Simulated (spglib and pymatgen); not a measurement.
Li$_{2}$ZnCl$_{4}$ in Fd-3m

```cif
data_Cl32Li16Zn8
_chemical_formula_sum 'Li16 Zn8 Cl32'
_space_group_name_H-M_alt 'Fd-3m :1'
_space_group_IT_number 227
_space_group_name_Hall 'F 4d 2 3 -1d'
_cell_length_a 10.28492
_cell_length_b 10.28492
_cell_length_c 10.28492
_cell_angle_alpha 90.000
_cell_angle_beta 90.000
_cell_angle_gamma 90.000
loop_
_atom_site_label
_atom_site_type_symbol
_atom_site_symmetry_multiplicity
_atom_site_Wyckoff_symbol
_atom_site_fract_x
_atom_site_fract_y
_atom_site_fract_z
_atom_site_occupancy
Li1 Li 16 c 0.12500 0.12500 0.12500 1
Zn1 Zn 8 b 0.50000 0.50000 0.50000 1
Cl1 Cl 32 e 0.37172 0.37172 0.37172 1
```

Problem. How many optical modes are there at Γ, of which symmetry, and which show in IR and Raman spectra?

Solution. Point group m-3m, 14 atoms in the primitive cell, 42 modes. Γ = A1g + Eg + T1g + 3T2g + 2A2u + 2Eu + 5T1u + 2T2u. Acoustic: T1u. IR active: 4T1u. Raman active: A1g + Eg + 3T2g. Silent: T1g + 2A2u + 2Eu + 2T2u. (Labels as in phonopy's character tables, standard setting.)

Coordinates from mp-22961 of the Materials Project (computed, not measured). Worked out with spglib and pymatgen to 0.01 Å.
